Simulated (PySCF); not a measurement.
Gas-phase reaction: 2 Br2 + O2 + 2 H2O → 4 HOBr

Energies from PySCF, thermal terms from the rigid-rotor harmonic-oscillator model, ideal gas at 1 bar. † marks an energy on the PBE0/def2-TZVP geometry and frequencies. CCSD(T) freezes the core. Open shells (unrestricted): O2 (multiplicity 3); the rest are closed-shell singlets. Br: all electrons, no relativistic terms. CCSD(T) isn't extrapolated to the basis-set limit; its ΔH°(298 K) is 228.7 kJ in def2-SVP and 166.5 kJ in def2-TZVPP. The harmonic model lacks anharmonicity and excited electronic states, which grow with temperature; levels with a mode under 35 cm⁻¹ are left out.

ΔH° and ΔS° at 298 K: CCSD(T)/def2-SVP† 229 kJ, -83 J/K; CCSD(T)/def2-TZVPP† 167 kJ, -83 J/K; HF/def2-TZVP† 300 kJ, -83 J/K; M06-2X/def2-TZVP† 183 kJ, -83 J/K.

Task: With the heat capacities included, give log10 K (1 bar) at 500, 1200, 1800, 2000, 2500 K from CCSD(T)/def2-SVP†, CCSD(T)/def2-TZVPP†, HF/def2-TZVP†, M06-2X/def2-TZVP†.

Result: 
```
T (K)  CCSD(T)/def2-SVP†  CCSD(T)/def2-TZVPP†  HF/def2-TZVP†  M06-2X/def2-TZVP†
-----  -----------------  -------------------  -------------  -----------------
500                -28.3                -21.8          -35.8              -23.5
1200               -14.5                -11.8          -17.6              -12.5
1800               -11.1                 -9.3          -13.2               -9.8
2000               -10.5                 -8.8          -12.3               -9.3
2500                -9.2                 -7.9          -10.7               -8.3
```
